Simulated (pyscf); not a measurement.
7 gas-phase steps of one pattern: four-centre exchange on the singlet surface, Cl–H + Ge–O or F–H + O–Si broken and Cl–Ge + H–O or F–Si + H–O formed. PySCF, gas phase, ωB97X-D3(BJ)/def2-SVP geometries. Electronic energies in eV, from the separated reactants; ΔE‡ and ΔE at ωB97M-D3(BJ)/def2-TZVP. Rows were drawn at random from the steps of this pattern with a verified saddle, stable references and no exit in the data more than 5 kcal/mol lower.

```json
[
 {"row": "1", "step": "H₂B–O–GeH₃ (SMILES B[O][GeH3]) + HCl (SMILES Cl) → Cl–GeH₃ (SMILES [Cl][GeH3]) + H₂B–OH (SMILES BO)", "ΔE": "-0.51", "ΔE‡": "0.54"},
 {"row": "2", "step": "H₃Ge–O–GeH₃ (SMILES [GeH3][O][GeH3]) + HCl (SMILES Cl) → Cl–GeH₃ (SMILES [Cl][GeH3]) + HO–GeH₃ (SMILES [OH][GeH3])", "ΔE": "-0.43", "ΔE‡": "0.27"},
 {"row": "3", "step": "HO–Si(Cl)(Cl)–Cl (SMILES O[Si](Cl)(Cl)Cl) + HF (SMILES F) → H₂O (SMILES O) + F–Si(Cl)(Cl)–Cl (SMILES F[Si](Cl)(Cl)Cl)", "ΔE": "-0.34", "ΔE‡": "0.83"},
 {"row": "4", "step": "HF (SMILES F) + HO–Si(F)(F)–F (SMILES O[Si](F)(F)F) -> F–Si(F)(F)–F (SMILES F[Si](F)(F)F) + H₂O (SMILES O)", "ΔE": "-0.32", "ΔE‡": "0.67"},
 {"row": "5", "step": "H₃Si–O–SiH₂–O–SiH₃ (SMILES [SiH3]O[SiH2]O[SiH3]) + HF (SMILES F) → F–SiH₂–O–SiH₃ (SMILES F[SiH2]O[SiH3]) + HO–SiH₃ (SMILES O[SiH3])", "ΔE": "-0.28", "ΔE‡": "?"},
 {"row": "6", "step": "HO–Ge(OH)(OH)–OH (SMILES [OH][Ge]([OH])([OH])[OH]) + HCl (SMILES Cl) → HO–Ge(OH)(OH)–Cl (SMILES [OH][Ge]([OH])([OH])[Cl]) + H₂O (SMILES O)", "ΔE": "-0.26", "ΔE‡": "0.29"},
 {"row": "7", "step": "HCl (SMILES Cl) + HO–Ge(Cl)(Cl)–Cl (SMILES [OH][Ge]([Cl])([Cl])[Cl]) -> Cl–Ge(Cl)(Cl)–Cl (SMILES [Cl][Ge]([Cl])([Cl])[Cl]) + H₂O (SMILES O)", "ΔE": "-0.26", "ΔE‡": "0.72"}
]
```

Q: From a straight line through the complete rows, estimate the missing barrier and say how far the line can be trusted.

A: Over the 6 complete rows the means are -0.35 (ΔE) and 0.55 (ΔE‡); least squares gives b = 0.46 and a = 0.72 eV, with residuals of 0.21 eV (root mean square; largest 0.31, row 6). For row 5: 0.72 + 0.46 × (-0.28) = 0.59 eV. The computed barrier is 0.75 eV, 0.16 over the line. The scatter is large against the spread of the barriers, so the line says little here. Each barrier is that of the saddle found. Elements up to Kr have no core potential and no relativistic terms here.
